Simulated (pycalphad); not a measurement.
Computed with pycalphad from the COST 507 light-alloy database (1999), at 1 atm. The data set is of 1999 and partly superseded. Kinetics are ignored, which matters at the lower temperatures.

## Mg-3.114Cu-4.401Al (wt.%): equilibrium cooling sequence

```
T (°C)                 phases above                 phases below
------  ---------------------------  ---------------------------
618.0                        liquid                 hcp + liquid
516.8                  hcp + liquid     hcp + LAVES_C15 + liquid
507.0      hcp + LAVES_C15 + liquid              hcp + LAVES_C15
481.2               hcp + LAVES_C15  hcp + LAVES_C15 + LAVES_C36
474.9   hcp + LAVES_C15 + LAVES_C36              hcp + LAVES_C36
341.5               hcp + LAVES_C36     hcp + LAVES_C36 + QPHASE
271.3      hcp + LAVES_C36 + QPHASE                 hcp + QPHASE
161.9                  hcp + QPHASE           hcp + QPHASE + TAU
```

Changes were sought between steps of 20 K, so a narrower field can be missed.

Database names, with the compositions (at.%) that they take in these runs: LAVES_C15: Cu 36 Mg 34 Al 30; LAVES_C36: Al 34-37 Mg 33 Cu 30-32; QPHASE: Al 44 Mg 37 Cu 19; TAU: Al 47 Mg 40 Cu 12.
